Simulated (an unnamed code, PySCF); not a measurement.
Breaking a bond: AlF, singlet.

- UHF/cc-pVDZ (PySCF)
- RHF/cc-pVDZ (PySCF)
- UKS-PBE0 = unrestricted PBE0/cc-pVDZ (PySCF)
- RKS-PBE0 = restricted PBE0/cc-pVDZ (PySCF 2.14.0)
- UKS-BLYP = unrestricted BLYP/cc-pVDZ (PySCF 2.14.0)
- RKS-BLYP = restricted BLYP/cc-pVDZ in PySCF
- UKS-BHandHLYP = unrestricted BHandHLYP/cc-pVDZ run with PySCF 2.14.0
- RKS-BHandHLYP = restricted BHandHLYP/cc-pVDZ (PySCF 2.14.0)
- UKS-PBE = unrestricted PBE/cc-pVDZ (unnamed code)
- RKS-PBE = restricted PBE/cc-pVDZ (unnamed code)
- UKS-B3LYP/6-31G* = unrestricted B3LYP/6-31G*, spherical d in PySCF 2.14.0
- RKS-B3LYP/6-31G* = PySCF with restricted B3LYP/6-31G*, spherical d
- UKS-B3LYP/3-21G = unrestricted B3LYP/3-21G run with PySCF 2.14.0
- RKS-B3LYP/3-21G = restricted B3LYP/3-21G in PySCF
- UKS-B3LYP/LANL2DZ = unrestricted B3LYP/LANL2DZ, with its core potentials past Ne run with PySCF
- RKS-B3LYP/LANL2DZ = restricted B3LYP/LANL2DZ, with its core potentials past Ne (PySCF)
- UKS-M06-2X/6-31G* = unrestricted M06-2X/6-31G*, spherical d run with PySCF
- RKS-M06-2X/6-31G* = restricted M06-2X/6-31G*, spherical d run with PySCF

Scanned distances (Å): 1.33, 1.41, 1.51, 1.58, 1.62, 1.66, 1.70, 1.75, 1.82, 1.93, 2.06, 2.25, 2.50, 2.71, 3.00, 3.31, 3.64, 4.09, 4.49, 4.95, 5.87, 6.63.

Task: Where does the unrestricted solution first break spin symmetry (<S²> of 0.01 or more)?

Result: UHF: between 2.71 and 3.00 Å; UKS-PBE0: between 3.00 and 3.31 Å; UKS-BLYP: between 3.31 and 3.64 Å; UKS-BHandHLYP: between 3.00 and 3.31 Å; UKS-PBE: between 3.31 and 3.64 Å; UKS-B3LYP/6-31G*: between 3.00 and 3.31 Å; UKS-B3LYP/3-21G: between 3.00 and 3.31 Å; UKS-B3LYP/LANL2DZ: between 3.00 and 3.31 Å; UKS-M06-2X/6-31G*: between 3.00 and 3.31 Å.

```csv
R / Å,<S²> UHF,E(RHF) − E(UHF) / kcal/mol,<S²> UKS-PBE0,E(RKS-PBE0) − E(UKS-PBE0) / kcal/mol,<S²> UKS-BLYP,E(RKS-BLYP) − E(UKS-BLYP) / kcal/mol,<S²> UKS-BHandHLYP,E(RKS-BHandHLYP) − E(UKS-BHandHLYP) / kcal/mol,<S²> UKS-PBE,E(RKS-PBE) − E(UKS-PBE) / kcal/mol,<S²> UKS-B3LYP/6-31G*,E(RKS-B3LYP/6-31G*) − E(UKS-B3LYP/6-31G*) / kcal/mol,<S²> UKS-B3LYP/3-21G,E(RKS-B3LYP/3-21G) − E(UKS-B3LYP/3-21G) / kcal/mol,<S²> UKS-B3LYP/LANL2DZ,E(RKS-B3LYP/LANL2DZ) − E(UKS-B3LYP/LANL2DZ) / kcal/mol,<S²> UKS-M06-2X/6-31G*,E(RKS-M06-2X/6-31G*) − E(UKS-M06-2X/6-31G*) / kcal/mol
1.33,0.00,0.0,0.00,0.0,0.00,0.0,0.00,0.0,0.00,0.0,0.00,0.0,0.00,0.0,0.00,0.0,0.00,0.0
1.41,0.00,0.0,0.00,0.0,0.00,0.0,0.00,0.0,0.00,0.0,0.00,0.0,0.00,0.0,0.00,0.0,0.00,0.0
1.51,0.00,0.0,0.00,0.0,0.00,0.0,0.00,0.0,0.00,0.0,0.00,0.0,0.00,0.0,0.00,0.0,0.00,0.0
1.58,0.00,0.0,0.00,0.0,0.00,0.0,0.00,0.0,0.00,0.0,0.00,0.0,0.00,0.0,0.00,0.0,0.00,0.0
1.62,0.00,0.0,0.00,0.0,0.00,0.0,0.00,0.0,0.00,0.0,0.00,0.0,0.00,0.0,0.00,0.0,0.00,0.0
1.66,0.00,0.0,0.00,0.0,0.00,0.0,0.00,0.0,0.00,0.0,0.00,0.0,0.00,0.0,0.00,0.0,0.00,0.0
1.70,0.00,0.0,0.00,0.0,0.00,0.0,0.00,0.0,0.00,0.0,0.00,0.0,0.00,0.0,0.00,0.0,0.00,0.0
1.75,0.00,0.0,0.00,0.0,0.00,0.0,0.00,0.0,0.00,0.0,0.00,0.0,0.00,0.0,0.00,0.0,0.00,0.0
1.82,0.00,0.0,0.00,0.0,0.00,0.0,0.00,0.0,0.00,0.0,0.00,0.0,0.00,0.0,0.00,0.0,0.00,0.0
1.93,0.00,0.0,0.00,0.0,0.00,0.0,0.00,0.0,0.00,0.0,0.00,0.0,0.00,0.0,0.00,0.0,0.00,0.0
2.06,0.00,0.0,0.00,0.0,0.00,0.0,0.00,0.0,0.00,0.0,0.00,0.0,0.00,0.0,0.00,0.0,0.00,0.0
2.25,0.00,0.0,0.00,0.0,0.00,0.0,0.00,0.0,0.00,0.0,0.00,0.0,0.00,0.0,0.00,0.0,0.00,0.0
2.50,0.00,0.0,0.00,0.0,0.00,0.0,0.00,0.0,0.00,0.0,0.00,0.0,0.00,0.0,0.00,0.0,0.00,0.0
2.71,0.00,0.0,0.00,0.0,0.00,0.0,0.00,0.0,0.00,0.0,0.00,0.0,0.00,0.0,0.00,0.0,0.00,0.0
3.00,0.71,1.2,0.00,0.0,0.00,0.0,0.00,0.0,0.00,0.0,0.00,0.0,0.00,0.0,0.00,0.0,0.00,0.0
3.31,0.91,14.3,0.27,1.2,0.00,0.0,0.36,2.5,0.00,0.0,0.19,0.5,0.36,1.8,0.08,0.1,0.25,1.3
3.64,0.97,27.6,0.45,5.0,0.14,0.2,0.55,7.7,0.18,0.4,0.41,3.5,0.55,6.7,0.33,2.1,0.42,4.7
4.09,1.00,42.8,0.58,10.2,0.36,1.3,0.69,14.7,0.38,1.6,0.54,8.1,0.67,13.2,0.46,5.8,0.56,9.7
4.49,1.01,53.5,0.64,14.0,0.49,2.6,0.78,20.3,0.50,3.1,0.61,11.6,0.73,17.8,0.53,8.7,0.65,13.9
4.95,1.01,63.1,0.69,17.3,0.58,4.3,0.84,25.5,0.59,4.9,0.65,14.6,0.78,21.6,0.58,11.3,0.72,18.2
5.87,1.02,76.0,0.74,21.6,0.64,6.6,0.93,33.0,0.65,7.2,0.70,18.4,0.82,26.0,—,—,0.82,24.5
6.63,1.02,82.8,0.76,23.8,0.66,—,0.97,37.0,0.67,8.1,0.72,20.3,0.83,27.9,1.00,—,0.87,27.9
```

Dashes: no converged value, or the column stops at the first point that the program doubted or that broke a chosen test of continuity, which isn't proof of a fault.
